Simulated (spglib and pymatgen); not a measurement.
This cell was written in a non-standard basis with a shifted origin.

```yaml
crystal:
  lattice:
    - [2.41870, 3.80098, 5.79654]
    - [4.71591, -4.84750, 2.85647]
    - [4.30800, -3.02753, -2.81583]
  atoms:
    - { symbol: B, position: [0.08642, 0.66138, 0.77945] }
    - { symbol: B, position: [0.62855, 0.22066, 0.32158] }
    - { symbol: B, position: [0.18783, 0.10209, 0.44015] }
    - { symbol: B, position: [0.62855, 0.66138, 0.44015] }
    - { symbol: B, position: [0.52713, 0.22066, 0.77945] }
    - { symbol: B, position: [0.08642, 0.10209, 0.89802] }
    - { symbol: Co, position: [0.72325, 0.29561, 0.60980] }
    - { symbol: Co, position: [0.35748, 0.02715, 0.87826] }
    - { symbol: Co, position: [0.31945, 0.66138, 0.29641] }
    - { symbol: Co, position: [0.39552, 0.93673, 0.37248] }
    - { symbol: Co, position: [0.31945, 0.38602, 0.84712] }
    - { symbol: Co, position: [0.39552, 0.66138, 0.92319] }
    - { symbol: Co, position: [0.99171, 0.39292, 0.87826] }
    - { symbol: Co, position: [0.67087, 0.38602, 0.92319] }
    - { symbol: Co, position: [0.99171, 0.02715, 0.60980] }
    - { symbol: Co, position: [0.72325, 0.92984, 0.34134] }
    - { symbol: Co, position: [0.35748, 0.29561, 0.34134] }
    - { symbol: Co, position: [0.04409, 0.93673, 0.29641] }
    - { symbol: La, position: [0.85748, 0.66138, 0.10980] }
```

Find the space group, the conventional cell and the occupied Wyckoff positions.

Trigonal, point group -3m, Pearson symbol hR19; the primitive cell holds 19 atoms. Sites, in one of the equivalent choices of origin:

Space group R-3m, hexagonal axes (No. 166); a = b = 9.4190 Å, c = 7.3981 Å, α = β = 90.00°, γ = 120.00°

```
atom  site  symmetry       x       y       z
----  ----  --------  ------  ------  ------
La      3a       -3m  0.0000  0.0000  0.0000
Co     18g        .2  0.3658  0.3658  0.5000
Co     18h        .m  0.0918  0.1836  0.3702
B      18h        .m  0.1864  0.3729  0.0425
```

The structure is the DFT-relaxed one (GGA, GGA+U or r2SCAN) of Materials Project entry mp-1106274. Analysis: spglib and pymatgen, 0.01 Å.
